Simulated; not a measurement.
Pair distribution function (Cl-Na) of NaCl (rock salt), cell Na32Cl32, started from the crystal [in the run: it stayed crystalline; mean temperature 1010 K (target 990 K); density 1.91 g/cm³, volume +13 % from the start crystal's; Γ point only, which a denser mesh shifts by 0.0 GPa in pressure and 0.00 eV/Å in forces], from MD at 1010 K. Method: r2SCAN (plane waves, PAW). Volume per atom 25.41 Å³, mean pressure 0.1 GPa.

```
r (Å) | g(r)
     1.82 |  0.00
     1.86 |  0.00
     1.90 |  0.00
     1.94 |  0.00
     1.98 |  0.00
     2.02 |  0.00
     2.06 |  0.00
     2.10 |  0.00
     2.14 |  0.00
     2.18 |  0.01
     2.22 |  0.02
     2.26 | # 0.07
     2.30 | # 0.18
     2.34 | ### 0.36
     2.38 | #### 0.56
     2.42 | ####### 0.91
     2.46 | ########### 1.46
     2.50 | ################ 2.05
     2.54 | ################### 2.52
     2.58 | ###################### 2.87
     2.62 | ######################### 3.35
     2.66 | ########################### 3.59
     2.70 | ############################ 3.67
     2.74 | ############################# 3.77
     2.78 | ############################# 3.85
     2.82 | ############################## 3.94
     2.86 | ############################ 3.73
     2.90 | ############################ 3.71
     2.94 | ####################### 3.07
     2.98 | ###################### 2.88
     3.02 | ##################### 2.72
     3.06 | ################## 2.42
     3.10 | ################# 2.25
     3.14 | ############### 2.02
     3.18 | ############## 1.90
     3.22 | ############# 1.70
     3.26 | ########### 1.48
     3.30 | ######### 1.23
     3.34 | ######### 1.15
     3.38 | ######## 1.01
     3.42 | ####### 0.88
     3.46 | ###### 0.73
     3.50 | ##### 0.64
     3.54 | #### 0.56
     3.58 | #### 0.52
     3.62 | ### 0.45
     3.66 | ### 0.41
     3.70 | ### 0.37
     3.74 | ## 0.29
     3.78 | ## 0.28
     3.82 | ## 0.24
     3.86 | # 0.19
     3.90 | # 0.16
     3.94 | # 0.17
     3.98 | # 0.13
     4.02 | # 0.14
     4.06 | # 0.12
     4.10 | # 0.13
     4.14 | # 0.15
     4.18 | # 0.14
     4.22 | # 0.14
     4.26 | # 0.18
     4.30 | ## 0.23
     4.34 | ## 0.26
     4.38 | ## 0.32
     4.42 | ### 0.39
     4.46 | ### 0.42
     4.50 | #### 0.46
     4.54 | #### 0.57
     4.58 | ##### 0.64
     4.62 | ##### 0.69
     4.66 | ###### 0.76
     4.70 | ###### 0.83
     4.74 | ####### 0.89
     4.78 | ####### 0.90
     4.82 | ######## 1.01
     4.86 | ######## 1.09
     4.90 | ######## 1.08
     4.94 | ######### 1.17
     4.98 | ######### 1.19
     5.02 | ######### 1.19
     5.06 | ######### 1.22
     5.10 | ######### 1.21
     5.14 | ######### 1.23
     5.18 | ######### 1.16
     5.22 | ######### 1.16
     5.26 | ######### 1.12
     5.30 | ######## 1.11
     5.34 | ######## 1.01
     5.38 | ####### 0.97
```

Q: From these data, give where the first shell ends and the number of neighbours in it.

A: first minimum near 4.1 Å (g down to about 0.12); 6.0 Na round each Cl and 6.0 Cl round each Na in the shell, from n = 4πρ∫r²g(r)dr.
